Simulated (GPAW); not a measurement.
# 1T-MnBrI monolayer: simulated STM images

Wanted: filled- and empty-state images of 1T-MnBrI monolayer, with its work function.

Calculated with GPAW 26.7.0; GPAW, PAW setups; layer in a repeated cell with vacuum, relaxation of atoms and in-plane cell, in the first sound run; inputs show where later runs differ.

**1. The structure**

The cell holds 3 atoms: 1 I, 1 Mn and 1 Br. Cell: a = 3.666 Å, b = 3.666 Å, c = 17.130 Å, α = 90.0°, β = 90.0°, γ = 120.0°. Vacuum lies along c.

**2. Relaxing the atoms**

The atoms are relaxed first, since the surface dipole, and with it the work function, follows the positions of the outer layers.

The input, run.py:

```python
import json
import numpy as np
from ase import Atoms
from ase.filters import FrechetCellFilter
from ase.optimize import BFGS
from gpaw import GPAW, PW

slab = Atoms(
    ['I', 'Mn', 'Br'],
    positions=[
        [1.83320, 1.05840, 7.00000],
        [0.00000, 0.00000, 8.72476],
        [-0.00000, 2.11680, 10.12950]],
    cell=[[3.6664, 0.0, 0.0], [-1.8332, 3.1752, 0.0], [0.0, 0.0, 17.1295]],
    pbc=[True, True, True],
    magmoms=[0.0, 4.0, 0.0])

slab.calc = GPAW(mode=PW(600), xc='PBE', kpts={'size': (9, 9, 1), 'gamma': True},
                 occupations={'name': 'fermi-dirac', 'width': 0.05}, nbands='160%',
                 convergence={'density': 1e-05}, maxiter=200,
                 symmetry={'tolerance': 1e-3}, txt='slab.txt')
result = {}
# The in-plane cell is free; stress needs a cell that repeats along all three vectors
path = []
opt = BFGS(FrechetCellFilter(slab, mask=[1, 1, 0, 0, 0, 1]), maxstep=0.2)
opt.attach(lambda: path.append((slab.get_potential_energy(), slab.positions.tolist(), slab.get_forces().tolist())))
result['relaxed'] = bool(opt.run(fmax=0.02, steps=45))
result['path'] = path
result['cell'] = slab.cell.tolist()
print('in-plane lattice', slab.cell.cellpar().round(4)[[0, 1, 5]])
energy = slab.get_potential_energy()
fermi = slab.calc.get_fermi_level()
v = slab.calc.get_electrostatic_potential().mean((0, 1)) - fermi
n = slab.calc.get_pseudo_density().mean((0, 1))
L = slab.cell[2, 2]
z = np.arange(len(v)) * L / len(v)
low, high = slab.positions[:, 2].min(), slab.positions[:, 2].max()
below, above = np.interp([low - 4.8, high + 4.8], z, v)
slopes = [np.interp(x, z, np.gradient(v, z)) for x in (low - 4.8, high + 4.8)]
eps = np.array([[slab.calc.get_eigenvalues(k, s) for k in range(len(slab.calc.get_ibz_k_points()))]
                for s in range(slab.calc.get_number_of_spins())]) - fermi
top, bottom = eps[eps < 0].max(), eps[eps > 0].min()
dipole = slab.get_dipole_moment()[2]
print(f'energy {energy:.4f} eV, Fermi level {fermi:.4f} eV, dipole {dipole:.5f} e A')
print(f'potential 4.8 A off the faces, from the Fermi level: lower {below:.4f} eV, upper {above:.4f} eV')
print(f'slope of the potential there: lower {slopes[0]:.5f}, upper {slopes[1]:.5f} eV/A')
print(f'nearest levels on the mesh: {top:.4f} and {bottom:.4f} eV')
print('magnetic moment', round(slab.get_magnetic_moment(), 3))
result.update(energy=energy, fermi=fermi, dipole=dipole, below=below, above=above, slopes=slopes, edges=[top, bottom],
              z=z.tolist(), v=v.tolist(), n=n.tolist(), positions=slab.positions.tolist(),
              forces=slab.get_forces(apply_constraint=False).tolist(), moments=slab.get_magnetic_moments().tolist())
json.dump(result, open('result.json', 'w'))
```

Started as:

```console
$ OMP_NUM_THREADS=1 OPENBLAS_NUM_THREADS=1 python run.py
```

Output:

```text
Step          Energy          fmax
BFGS:    0      -13.975708        2.070725
BFGS:    1      -14.128326        1.747231
BFGS:    2      -14.489097        0.437565
BFGS:    3      -14.505684        0.262119
BFGS:    4      -14.511206        0.313757
BFGS:    5      -14.518989        0.332432
BFGS:    6      -14.531936        0.287438
BFGS:    7      -14.543461        0.159386
BFGS:    8      -14.547906        0.054115
BFGS:    9      -14.548398        0.010068
in-plane lattice [  4.0408   4.0408 120.    ]
energy -14.5484 eV, Fermi level -1.6070 eV, dipole -0.02230 e A
potential 4.8 A off the faces, from the Fermi level: lower 4.9108 eV, upper 4.9840 eV
slope of the potential there: lower -0.01683, upper -0.01665 eV/A
nearest levels on the mesh: -0.6146 and 0.6572 eV
magnetic moment 5.0
```

It took 14 min on 1 thread of Arm Neoverse V2, shared host; peak memory 0.53 GiB.

This step gave:

```yaml
dipole_along_the_normal: -0.02230 e·Å
levels_nearest_the_fermi_level_on_the_mesh: -0.6146, 0.6572 eV from the Fermi level
site_moments: 0.08941, 4.303, 0.08319 μB
sum_of_the_site_moments: 4.476 μB
```

Electrostatic potential energy of an electron (without an applied field's), less the Fermi level, planar mean against z:

z (Å), electrostatic potential energy of an electron (without an applied field's), less the Fermi level, planar mean (eV) and a bar from the least value:
```
      0.0        4.9 ##############################
      0.5        4.9 ##############################
      1.0        4.9 ##############################
      1.5        4.9 ##############################
      2.0        4.9 ##############################
      2.5        4.9 ##############################
      3.0        4.9 ##############################
      3.5        4.9 ##############################
      4.0        4.9 ##############################
      4.5        4.8 ##############################
      5.0        4.7 ##############################
      5.5        4.2 #############################
      6.0        2.0 ##########################
      6.5       -6.0 ##############
      7.0      -15.7 
      7.5       -7.2 ############
      8.0       -2.4 ###################
      8.5       -6.3 ##############
      9.0       -5.8 ##############
      9.5       -3.7 #################
     10.0      -10.2 ########
     10.5       -5.6 ###############
     11.0        2.3 ##########################
     11.5        4.5 #############################
     12.0        4.9 ##############################
     12.5        5.0 ##############################
     13.0        5.0 ##############################
     13.5        5.0 ##############################
     14.0        5.0 ##############################
     14.5        5.0 ##############################
     15.0        5.0 ##############################
     15.5        5.0 ##############################
     16.0        5.0 ##############################
     16.5        5.0 ##############################
     17.0        4.9 ##############################
```

Table of pseudo valence density, planar mean by z:

```csv
z (Å),"pseudo valence density, planar mean (e/Å³)"
3,1.9e-5
4,3.8e-4
5,0.00754
6,0.126
7,0.137
8,0.278
9,0.846
10,0.299
11,0.137
12,0.00657
13,2.8e-4
14,1.3e-5
```

Site moment by atom:

| atom | site moment (μB) |
| --- | --- |
| I1 | 0.09 |
| Mn2 | 4.30 |
| Br3 | 0.08 |

The relaxation lowered the energy of the cell by 0.574 eV (energies extrapolated to zero smearing; the optimiser's log prints free energies). The largest force left on a free atom is 0.0044 eV/Å.

**3. Plane waves, PBE**

The work function is the vacuum plateau of the electrostatic potential less the Fermi level; a dipole layer lets the two faces have plateaus of their own.

This step: GPAW, PAW setups; slab in vacuum (GPAW 26.7.0).

The input, run.py:

```python
import json
import numpy as np
from ase import Atoms
from ase.dft.stm import STM
from gpaw import GPAW, PW

slab = Atoms(
    ['I', 'Mn', 'Br'],
    positions=[
        [2.02042, 1.16649, 7.00000],
        [-0.00000, -0.00000, 8.71241],
        [0.00000, 2.33298, 10.14763]],
    cell=[[4.04084, -0.0, 0.0], [-2.02042, 3.49947, 0.0], [0.0, 0.0, 17.1476]],
    pbc=[True, True, False],
    magmoms=[0.0, 4.0, 0.0])

slab.calc = GPAW(mode=PW(400), xc='PBE', kpts={'size': (9, 9, 1), 'gamma': True},
                 occupations={'name': 'fermi-dirac', 'width': 0.05}, nbands='160%',
                 convergence={'density': 1e-05}, maxiter=200,
                 poissonsolver={'dipolelayer': 'xy'},
                 symmetry={'tolerance': 1e-3}, txt='slab.txt')
result = {}
energy = slab.get_potential_energy()
fermi = slab.calc.get_fermi_level()
v = slab.calc.get_electrostatic_potential().mean((0, 1)) - fermi
n = slab.calc.get_pseudo_density().mean((0, 1))
L = slab.cell[2, 2]
z = np.arange(len(v)) * L / len(v)
low, high = slab.positions[:, 2].min(), slab.positions[:, 2].max()
below, above = np.interp([low - 4.8, high + 4.8], z, v)
slopes = [np.interp(x, z, np.gradient(v, z)) for x in (low - 4.8, high + 4.8)]
eps = np.array([[slab.calc.get_eigenvalues(k, s) for k in range(len(slab.calc.get_ibz_k_points()))]
                for s in range(slab.calc.get_number_of_spins())]) - fermi
top, bottom = eps[eps < 0].max(), eps[eps > 0].min()
dipole = slab.get_dipole_moment()[2]
print(f'energy {energy:.4f} eV, Fermi level {fermi:.4f} eV, dipole {dipole:.5f} e A')
print(f'potential 4.8 A off the faces, from the Fermi level: lower {below:.4f} eV, upper {above:.4f} eV')
print(f'slope of the potential there: lower {slopes[0]:.5f}, upper {slopes[1]:.5f} eV/A')
print(f'nearest levels on the mesh: {top:.4f} and {bottom:.4f} eV')
print('magnetic moment', round(slab.get_magnetic_moment(), 3))
result.update(energy=energy, fermi=fermi, dipole=dipole, below=below, above=above, slopes=slopes, edges=[top, bottom],
              z=z.tolist(), v=v.tolist(), n=n.tolist(), positions=slab.positions.tolist(),
              forces=slab.get_forces(apply_constraint=False).tolist(), moments=slab.get_magnetic_moments().tolist())

# Images need the states of the whole zone, up to time reversal
slab.calc = slab.calc.fixed_density(symmetry={'point_group': False}, txt='states.txt', nbands='280%',
                                    convergence={'bands': 'CBM+2.3'})
stm = STM(slab)
result['stm'] = []
for bias in [-1.5, 2.0]:
    height = high + 3.5
    current = stm.get_averaged_current(bias, height)
    x, y, h = stm.scan(bias, current)
    i, f = divmod(height / L * stm.ldos.shape[2], 1)
    I = abs((1 - f) * stm.ldos[:, :, int(i)] + f * stm.ldos[:, :, int(i) + 1])
    print(f'bias {bias} V: mean current at 3.5 A {current:.4e}, corrugation {np.ptp(h):.4f} A')
    result['stm'].append(dict(bias=bias, current=current, h=(h - high).tolist(), I=I.tolist()))
json.dump(result, open('result.json', 'w'))
```

Output:

```text
energy -14.5305 eV, Fermi level -1.6125 eV, dipole -0.01587 e A
potential 4.8 A off the faces, from the Fermi level: lower 4.8483 eV, upper 5.0523 eV
slope of the potential there: lower -0.00013, upper 0.00006 eV/A
nearest levels on the mesh: -0.6149 and 0.6574 eV
magnetic moment 5.0
bias -1.5 V: mean current at 3.5 A 7.7162e-06, corrugation 0.4368 A
bias 2.0 V: mean current at 3.5 A 2.5626e-05, corrugation 0.2534 A
```

The job ended after 3.6 min (1 thread; peak memory 0.61 GiB).

This step gave:

| Item | Value |
| --- | --- |
| dipole along the normal | -0.01587 e·Å |
| levels nearest the Fermi level on the mesh | -0.6149, 0.6574 eV from the Fermi level |
| upper work function | 5.052 eV |
| lower work function | 4.848 eV |
| site moments | 0.08917, 4.302, 0.08322 μB |
| corrugation -1.5 | 0.4368 Å |
| corrugation 2 | 0.2534 Å |
| upper ionisation energy | 5.667 eV |
| sum of the site moments | 4.474 μB |

Table of electrostatic potential energy of an electron (without an applied field's), less the Fermi level, planar mean by z:

```
z (Å)  electrostatic potential energy of an electron (without an applied field's), less the Fermi level, planar mean (eV)
  0.0                                                                                                                4.95
  0.5                                                                                                                4.85
  1.0                                                                                                                4.85
  1.5                                                                                                                4.85
  2.0                                                                                                                4.85
  2.5                                                                                                                4.85
  3.0                                                                                                                4.85
  3.5                                                                                                                4.85
  4.0                                                                                                                4.84
  4.5                                                                                                                4.81
  5.0                                                                                                                4.70
  5.5                                                                                                                4.18
  6.0                                                                                                                1.98
  6.5                                                                                                               -6.01
  7.0                                                                                                               -15.6
  7.5                                                                                                               -7.20
  8.0                                                                                                               -2.39
  8.5                                                                                                               -6.27
  9.0                                                                                                               -5.77
  9.5                                                                                                               -3.74
 10.0                                                                                                               -10.1
 10.5                                                                                                               -5.59
 11.0                                                                                                                2.30
 11.5                                                                                                                4.48
 12.0                                                                                                                4.94
 12.5                                                                                                                5.03
 13.0                                                                                                                5.05
 13.5                                                                                                                5.05
 14.0                                                                                                                5.05
 14.5                                                                                                                5.05
 15.0                                                                                                                5.05
 15.5                                                                                                                5.05
 16.0                                                                                                                5.05
 16.5                                                                                                                5.05
 17.0                                                                                                                4.99
```

Pseudo valence density, planar mean against z:

```csv
z (Å),"pseudo valence density, planar mean (e/Å³)"
3,1.8e-5
4,3.9e-4
5,0.00765
6,0.124
7,0.152
8,0.289
9,0.844
10,0.298
11,0.140
12,0.00638
13,2.9e-4
14,1.3e-5
```

Tip height over the top atom over a1 and a2. Sample bias -1.5 V, constant current at the mean current 3.5 Å over the top atom.

Ten even steps from '_' (3.27 Å) to '@' (3.71 Å):
```
__....--==++++************++++==--....__
....--==++****####%%####****++==--......
..--==++**##%%%%%%%%%%%%##**++==--......
::==++**##%%@@@@@@@@@@%%##**++==::......
--++**##%%@@@@@@@@@@@@%%##**++--::....::
==++**%%@@@@@@@@@@@@@@%%**++==--::::::--
++**##%%@@@@@@@@@@@@%%##**++--::....::--
++**##%%@@@@@@@@@@%%##**++==::......::==
++**%%%%@@@@@@@@%%%%**++==--........--==
++**##%%@@@@@@%%##**++==--..........--==
++**##%%%%%%%%##**++==--::..____..::--==
++****######****++==--::..______..::--==
++++********++++==--....________....--==
==++++++++++==--::....__________....::--
--========----::......________......::--
::------::::::......................::::
............::........::::........::....
............::::::----------::::::......
____......::----============----::......
____....::--==++++++++++++++==--::....__
```
Columns: a1 from 0 to 0.95; rows upwards: a2 from 0 to 0.95.

Local density of states summed over the bias window over a1 and a2. Sample bias -1.5 V, constant height 3.5 Å over the top atom.

Ten even steps from '0' (0.43 × 1e-5 arbitrary) to '9' (1.47 × 1e-5 arbitrary):
```
00112334555543321100
01123456666654321100
11234567777654321100
12345788888754321111
23457899998754321111
23568999998653211111
34678999987643211112
35678999876532111112
45678998765421100112
45678887654211000112
45667766542210000122
34555554321100000112
33444433211000000112
23333322110000000112
22222211100000000111
11111111100000001111
11111111111111111111
00001111111211111110
00001112222222211100
00011223344433221100
```
Columns: a1 from 0 to 0.95; rows upwards: a2 from 0 to 0.95.

Tip height over the top atom over a1 and a2. Sample bias 2 V, constant current at the mean current 3.5 Å over the top atom.

Ten even steps from '_' (3.38 Å) to '@' (3.63 Å):
```
____..::--==++++********++++==--::..____
__..::--==++****######****++==--::..____
..::--==++**##%%%%%%%%##**++==--::..____
::--==++**##%%@@@@@@%%##**++==--::......
--==++**##%%@@@@@@@@%%##**++==--::....::
==++**##%%@@@@@@@@@@%%##**++==::::::::::
==++**%%@@@@@@@@@@@@%%**++==--::::::::--
++**##%%@@@@@@@@@@%%##**++==--::::::--==
++**##%%@@@@@@@@%%##**++==--::::::::--==
++**##%%%%%%%%%%##**++==--::::::::::--==
++****########****++==--::::....::::--==
++++**********++++==--::::......::::--==
==++++++++++++====--::::........::::--==
==============----::::..........::::----
------------::::::::::........::::::::::
::::::::::::::::::::::::::::::::::::::::
............::::::::::::::::::::::::....
________....::::--------------::::....__
________..::::--============--::::..____
______..::--====++++++++++====--::..____
```
Columns: a1 from 0 to 0.95; rows upwards: a2 from 0 to 0.95.

Local density of states summed over the bias window over a1 and a2. Sample bias 2 V, constant height 3.5 Å over the top atom.

Ten even steps from '_' (2.07 × 1e-5 arbitrary) to '@' (3.53 × 1e-5 arbitrary):
```
______..::--====++++++++====--::..______
____..::--==++**********++==--::..______
__..::--==++**########**++==--::..______
..::--==++##%%%%%%%%%%##++==--::..______
::--==++##%%@@@@@@@@%%##++==--::........
::==++**%%@@@@@@@@@@%%**++==::..........
--==**##%%@@@@@@@@%%##**==--::........::
==++**##%%@@@@@@%%##**++==::..........::
==++**##%%@@@@%%##**++==--::........::--
==++**##%%%%%%##**++==--::..........::--
==++****####****++==--::............::--
====++++++++++====--::....______....::--
--============--::::....________....::::
::----------::::........______........::
::::::::::::............____............
........................................
__________............................__
__________........::::::::::........____
__________....::::--------::::....______
________..::::--==========--::::..______
```
Columns: a1 from 0 to 0.95; rows upwards: a2 from 0 to 0.95.

The layer is gapped, so the Fermi level lies somewhere inside the gap, set by smearing and numerics, and these work functions are no property of the material; the band edges below the vacuum level are. The potential is flat to 1.3e-4 eV/Å where it is read, so the vacuum is wide enough.

**4. Outcome**

```
work function, upper and lower face (Fermi level placed in the gap by the smearing) : 5.052 and 4.848 eV
ionisation energy from the upper face (highest filled level on the mesh)            : 5.67 eV
electron affinity from the upper face (lowest empty Kohn-Sham level on the mesh)    : 4.39 eV
dipole along the normal                                                             : -0.0159 e Å
corrugation at -1.5 V                                                               : 0.437 Å
corrugation at 2 V                                                                  : 0.253 Å
```

In words: The corrugation at constant current is largest at -1.5 V, where the tip height varies by 0.44 Å over the cell. Negative sample bias images filled states, positive bias empty ones. The two faces differ by 0.20 eV, the step that the slab's dipole makes (e p/(ε0 A) gives 0.20 eV), so the dipole layer is needed. The levels nearest the Fermi level on the mesh lie 1.27 eV apart, so the slab is gapped there: the smearing puts the Fermi level inside the gap, and from either face the ionisation energy is the work function plus 0.61 eV. Both are Kohn-Sham levels on the mesh, and semilocal gaps are too small, so the affinity tends to come out too large and the ionisation energy too small. The images are of Tersoff-Hamann type: an s-wave tip, no tip-sample forces, heights closer than in a microscope. The starting lattice was a guess from atomic radii; the relaxation moved it by 10 %. With elements this heavy, spin-orbit coupling can move band edges by tenths of an eV. The relaxation of atoms and cell ran in a fully periodic cell without the dipole layer, so the atoms of this polar layer felt a small spurious field. Biases count from a Fermi level whose place in the gap is arbitrary, so only their reach past the band edges has a meaning. One magnetic start was tried; another order may lie lower. The layer's cell and atoms come from the relaxation; spin-orbit coupling and temperature are left out.

[Logs are printed without paths, hosts, clocks, repeated set-up lines and the standing remarks that a program may print on its own settings, such as how far it seeks lower states.]

[Hosts, paths, dates, database ids (printed as entryN), source tags and the programs' standing remarks are cut or masked in the printed files.]
